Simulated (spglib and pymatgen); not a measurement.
Mg₃Au in P6₃cm

Space group P6₃cm (No. 185); a = 8.028 Å, b = 8.028 Å, c = 8.509 Å, α = 90.00°, β = 90.00°, γ = 120.00°

```tsv
atom	site	symmetry	x	y	z
Mg	6c	..m	0.3753	0.3753	0.4259
Mg	2a	3.m	0.0000	0.0000	0.3245
Mg	4b	3..	0.3333	0.6667	0.2062
Mg	6c	..m	0.2789	0.2789	0.0827
Au	6c	..m	0.3285	0.3285	0.7537
```

In the conventional cell, repeated periodically, the Mg atom at (0.3333, 0.6667, 0.2062) of the first cell is removed; no atom relaxes.

What space group results, and how do the sites split?

Trigonal, point group 3 (order 3, from 12), Pearson symbol hP23. Sites in one of the equivalent settings:

Space group P3 (No. 143); a = b = 8.0280 Å, c = 8.5093 Å, α = β = 90.00°, γ = 120.00°

```tsv
atom	site	symmetry	x	y	z
Mg	3d	1	0.6247	0.6247	0.9259
Mg	3d	1	0.3753	0.3753	0.4259
Mg	1a	3..	0.0000	0.0000	0.3245
Mg	1a	3..	0.0000	0.0000	0.8245
Mg	1c	3..	0.6667	0.3333	0.7062
Mg	1c	3..	0.6667	0.3333	0.2062
Mg	1b	3..	0.3333	0.6667	0.7062
Mg	3d	1	0.2789	0.2789	0.0827
Mg	3d	1	0.7211	0.7211	0.5827
Au	3d	1	0.6715	0.6715	0.2537
Au	3d	1	0.3285	0.3285	0.7537
```

Coordinates from mp-17783 of the Materials Project (computed, not measured). Analysis: spglib and pymatgen, 0.01 Å.
